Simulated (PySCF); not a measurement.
Gas-phase reaction: P + 2 PH3 → 3 PH2

Method: PySCF energies (xtb for GFN2) plus ideal-gas RRHO corrections (1 bar). † marks an energy on the PBE0/def2-TZVP geometry and frequencies; other levels use their own. MP2 freezes the core. 6-31G* has spherical d functions here. Open shells (unrestricted): P (multiplicity 4), PH2 (multiplicity 2); the rest are closed-shell singlets. GFN2 has no spin-polarisation term. B3LYP is the form with VWN-RPA correlation. PH2: computed as isolated molecules; such fragments, hydroxides, amides, oligomers or adducts are transient or little studied in the gas. MP2 isn't extrapolated to the basis-set limit; its ΔH°(298 K) is 98.5 kJ in def2-SVP and 93.6 kJ in def2-TZVPP. The harmonic model lacks anharmonicity and excited electronic states, which grow with temperature; levels with a mode under 35 cm⁻¹ are left out.

ΔH° and ΔS° at 298 K: B3LYP/6-31G* 50 kJ, 55 J/K; GFN2-xTB 0 kJ, 54 J/K; HF/def2-TZVP† 63 kJ, 54 J/K; M06-2X/def2-TZVP† 53 kJ, 54 J/K; MP2/def2-TZVPP† 94 kJ, 54 J/K.

**Question.** With the heat capacities included, give log10 K (1 bar) at 500, 600, 1000, 1200, 1600 K from B3LYP/6-31G*, GFN2-xTB, HF/def2-TZVP†, M06-2X/def2-TZVP†, MP2/def2-TZVPP†.

**Answer.** 
```csv
T (K),B3LYP/6-31G*,GFN2-xTB,HF/def2-TZVP†,M06-2X/def2-TZVP†,MP2/def2-TZVPP†
500,-2.4,2.9,-3.7,-2.7,-6.9
600,-1.5,2.9,-2.6,-1.7,-5.3
1000,0.3,2.9,-0.4,0.1,-2.0
1200,0.7,2.9,0.1,0.6,-1.2
1600,1.2,2.8,0.8,1.1,-0.2
```
